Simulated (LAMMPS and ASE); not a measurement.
Force errors of interatomic potentials (LAMMPS and ASE) against PBE (unnamed code, on sparse k-point sampling) on thermal frames of 13 runs: elemental metals, started from the melt. No run was picked by its error; potentials that failed to run and families of under four cases are left out; families cover different materials, as their files allow; Buckingham sets ran with rigid ions and a repulsive inner term added for these runs, and the Lennard-Jones constants were fitted to each run's own forces; many frames were drawn by CHGNet 0.3.0, and the MPtrj set on which the networks were trained holds relaxations of many of these crystals.

| potential | cases | median RMSE over rms force | median pressure miss (GPa) |
|---|---|---|---|
| CHGNet 0.3.0 | 13 | … | -0.3 |
| CHGNet r2SCAN | 13 | 0.47 | -3.3 |
| EAM family | 11 | … | -0.9 |
| MEAM family | 8 | … | -2.1 |
| SevenNet-0 | 13 | 0.22 | -0.2 |
| SevenNet-l3i5 | 13 | 0.21 | -0.1 |
| fitted Lennard-Jones | 13 | 0.41 | +2.6 |

### Question
What belongs in the gaps?

### Answer

- MEAM family, median RMSE over rms force: 0.88
- EAM family, median RMSE over rms force: 0.30
- CHGNet 0.3.0, median RMSE over rms force: 0.28
